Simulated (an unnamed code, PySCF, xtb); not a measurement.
Process, species as SMILES: C[Si](C)(C)C[SiH3] + 5 [H][H] (H2) → 4 C (CH4) + 2 [SiH4] (SiH4)
Geometries: B3LYP-D3(BJ)/def2-TZVP minima from the unnamed code, one conformer each, not searched for the lowest. Frequencies are from the unnamed code or PySCF.
Geometry of the first species:
SMILES: [SiH3]C[Si](C)(C)C
```xyz
20

C     -2.2937     0.8242    -0.7750
Si    -0.8019     0.0407     0.0566
C     -0.7062     0.6185     1.8411
C     -0.9671    -1.8294     0.0035
C      0.7578     0.5656    -0.8645
Si     2.3845    -0.0893    -0.2111
H     -2.2255     1.9146    -0.7622
H     -2.3757     0.5085    -1.8177
H     -3.2201     0.5429    -0.2683
H     -1.6233     0.3683     2.3796
H      0.1279     0.1532     2.3702
H     -0.5720     1.7013     1.8996
H     -0.1340    -2.3210     0.5099
H     -0.9909    -2.1953    -1.0258
H     -1.8901    -2.1513     0.4914
H      0.6614     0.2585    -1.9114
H      0.8065     1.6598    -0.8670
H      2.4026    -1.5726    -0.2371
H      3.5310     0.3946    -1.0204
H      2.6010     0.3452     1.1908
```

Wanted: energy of full hydrogenation (enthalpy at 298 K, with B3LYP-D3(BJ) rigid-rotor harmonic-oscillator terms), in kcal/mol. Cores are frozen in the correlated levels unless marked. Spin-orbit coupling is left out. Non-relativistic. CBS marks a two-point X^-3 extrapolation of the correlation energy; Hartree-Fock from the larger set. [CCSD(T)-MP2]/basis is that difference in the basis named.

```json
[
 {"level": "GFN2-xTB", "program": "xtb", "energy of full hydrogenation (kcal/mol)": "-102.3"},
 {"level": "HF/6-31G", "program": "unnamed code", "energy of full hydrogenation (kcal/mol)": "-43.8"},
 {"level": "HF/cc-pV(T+d)Z", "program": "unnamed code", "energy of full hydrogenation (kcal/mol)": "-43.4"},
 {"level": "HF/cc-pV(Q+d)Z", "program": "unnamed code", "energy of full hydrogenation (kcal/mol)": "-43.3"},
 {"level": "PBE-D4/def2-TZVPD", "program": "unnamed code + dftd4", "energy of full hydrogenation (kcal/mol)": "-11.3"},
 {"level": "BLYP-D3(BJ)/def2-TZVPD", "program": "unnamed code + dftd3", "energy of full hydrogenation (kcal/mol)": "-14.6"},
 {"level": "revPBE-D3(BJ)/def2-TZVPD", "program": "unnamed code + dftd3", "energy of full hydrogenation (kcal/mol)": "-8.3"},
 {"level": "r2SCAN-D4/def2-TZVPD", "program": "unnamed code + dftd4", "energy of full hydrogenation (kcal/mol)": "-11.9"},
 {"level": "B3LYP/def2-TZVPD", "program": "unnamed code", "energy of full hydrogenation (kcal/mol)": "-29.5"},
 {"level": "r2SCANh/def2-TZVPD", "program": "unnamed code", "energy of full hydrogenation (kcal/mol)": "-15.4"},
 {"level": "r2SCAN0/def2-TZVPD", "program": "unnamed code", "energy of full hydrogenation (kcal/mol)": "-17.3"},
 {"level": "LC-wPBE-D3(BJ)/def2-TZVPD", "program": "unnamed code + dftd3", "energy of full hydrogenation (kcal/mol)": "-12.4"},
 {"level": "B2GP-PLYP-D3(BJ)/def2-TZVPD", "program": "unnamed code + dftd3", "energy of full hydrogenation (kcal/mol)": "-13.8"},
 {"level": "MP2/STO-3G", "program": "unnamed code", "energy of full hydrogenation (kcal/mol)": "-5.8"},
 {"level": "RI-MP2/cc-pV(Q+d)Z", "program": "unnamed code", "energy of full hydrogenation (kcal/mol)": "-8.6"},
 {"level": "RI-MP2/CBS(cc-pV(T+d)Z,cc-pV(Q+d)Z)", "program": "unnamed code", "energy of full hydrogenation (kcal/mol)": "-7.2"},
 {"level": "CCSD/aug-cc-pV(D+d)Z", "program": "unnamed code", "energy of full hydrogenation (kcal/mol)": "-26.8"},
 {"level": "CCSD/cc-pV(T+d)Z", "program": "unnamed code", "energy of full hydrogenation (kcal/mol)": "-21.8"},
 {"level": "CCSD(T)/STO-3G", "program": "unnamed code", "energy of full hydrogenation (kcal/mol)": "-7.1"},
 {"level": "CCSD(T)/cc-pwCVTZ", "program": "unnamed code", "energy of full hydrogenation (kcal/mol)": "-16.8"},
 {"level": "RI-MP2/CBS(aug-cc-pV(T+d)Z,aug-cc-pV(Q+d)Z)+[CCSD(T)-MP2]/aug-cc-pV(T+d)Z", "program": "unnamed code", "energy of full hydrogenation (kcal/mol)": "-13.2"}
]
```
